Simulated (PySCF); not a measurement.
Gas-phase reaction: 2 Al(CH₃)F₂ + CH₄ = 2 AlH + 4 F + C₃H₈

Method: PySCF energies plus ideal-gas RRHO corrections (1 bar). † marks an energy on the PBE0/def2-TZVP geometry and frequencies; other levels use their own. MP2 freezes the core. 6-31G* has spherical d functions here. Open shells (unrestricted): F (multiplicity 2, electronic degeneracy 6); the rest are closed-shell singlets. Spin-orbit splitting is ignored; it lowers the true energy and changes the entropy of F. B3LYP is the form with VWN-RPA correlation. Methyl groups turn as free rotors in Al(CH₃)F₂. Al(CH₃)F₂: computed as isolated molecules; such fragments, hydroxides, amides, oligomers or adducts are transient or little studied in the gas. MP2 isn't extrapolated to the basis-set limit; its ΔH°(298 K) is 2437.6 kJ in def2-SVP and 2567.7 kJ in def2-TZVPP. The harmonic model lacks anharmonicity and excited electronic states, which grow with temperature; levels with a mode under 35 cm⁻¹ are left out. Internal rotation in C₃H₈ is treated as a harmonic vibration of one conformer, which makes the entropy rough.

ΔH° and ΔS° at 298 K: B3LYP/6-31G* 2381 kJ, 482 J/K; B3LYP/def2-TZVP† 2411 kJ, 480 J/K; HF/def2-TZVP† 1899 kJ, 480 J/K; M06-2X/def2-TZVP† 2458 kJ, 480 J/K; MP2/def2-SVP† 2438 kJ, 480 J/K.

With the heat capacities included, give log10 K (1 bar) at 800, 1400, 1800, 2000, 2500 K from B3LYP/6-31G*, B3LYP/def2-TZVP†, HF/def2-TZVP†, M06-2X/def2-TZVP†, MP2/def2-SVP†.


```tsv
T (K)	B3LYP/6-31G*	B3LYP/def2-TZVP†	HF/def2-TZVP†	M06-2X/def2-TZVP†	MP2/def2-SVP†
800	-130.0	-132.1	-98.6	-135.1	-133.8
1400	-63.1	-64.4	-45.2	-66.1	-65.4
1800	-43.2	-44.3	-29.4	-45.6	-45.0
2000	-36.3	-37.2	-23.8	-38.5	-37.9
2500	-23.8	-24.6	-13.8	-25.5	-25.1
```
